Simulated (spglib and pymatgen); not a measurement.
```cif
data_Cd16Pt16Sm64
_chemical_formula_sum 'Sm64 Cd16 Pt16'
_space_group_name_H-M_alt 'F-43m'
_space_group_IT_number 216
_space_group_name_Hall 'F -4 2 3'
_cell_length_a 13.94356
_cell_length_b 13.94356
_cell_length_c 13.94356
_cell_angle_alpha 90.000
_cell_angle_beta 90.000
_cell_angle_gamma 90.000
loop_
_atom_site_label
_atom_site_type_symbol
_atom_site_symmetry_multiplicity
_atom_site_Wyckoff_symbol
_atom_site_fract_x
_atom_site_fract_y
_atom_site_fract_z
_atom_site_occupancy
Sm1 Sm 16 e 0.35105 0.35105 0.35105 1
Sm2 Sm 24 f 0.00000 0.00000 0.19122 1
Sm3 Sm 24 g 0.25000 0.25000 0.56399 1
Cd1 Cd 16 e 0.58065 0.58065 0.58065 1
Pt1 Pt 16 e 0.14302 0.14302 0.14302 1
```

Problem. List the strongest reflections for Cu Kα1 radiation (λ = 1.54056 Å).

Solution. Simulated powder pattern, Cu Kα1, λ = 1.54056 Å (kinematic, ideal powder, no thermal factors, no anomalous dispersion; the 30 strongest lines at most, above 1 %, up to 2θ = 90°):

```tsv
2θ (°)	d (Å)	I/Imax (%)	hkl
10.98	8.050	11	(111)
21.11	4.204	4.8	(311)
22.07	4.025	6.5	(222)
27.87	3.199	13	(331)
31.40	2.846	37	(422)
33.36	2.683	100	(511)+(333)
36.42	2.465	37	(440)
38.15	2.357	10	(531)
38.71	2.324	3.1	(442)+(600)
42.48	2.126	2.6	(533)
45.01	2.013	4.1	(444)
46.47	1.952	7.4	(711)+(551)
46.95	1.934	4.7	(640)
50.22	1.815	11	(731)+(553)
52.46	1.743	2.2	(800)
53.77	1.703	4.1	(733)
54.20	1.691	4.2	(644)+(820)
55.91	1.643	37	(660)+(822)
57.16	1.610	14	(555)+(751)
60.44	1.531	4.2	(911)+(753)
66.69	1.401	13	(933)+(755)
67.07	1.394	3.2	(860)+(10 0 0)
68.58	1.367	6.8	(10 2 0)+(862)
69.70	1.348	13	(951)+(773)
73.02	1.295	6.1	(10 4 0)+(864)
78.44	1.218	4.0	(955)+(11 3 1)
81.28	1.183	3.2	(973)+(11 3 3)
83.04	1.162	7.1	(884)+(12 0 0)
84.10	1.150	13	(11 5 1)+(777)
85.86	1.131	14	(10 6 4)+(12 2 2)
```

Structure: Materials Project mp-1208941, relaxed with DFT. By spglib and pymatgen, symprec 0.01 Å.
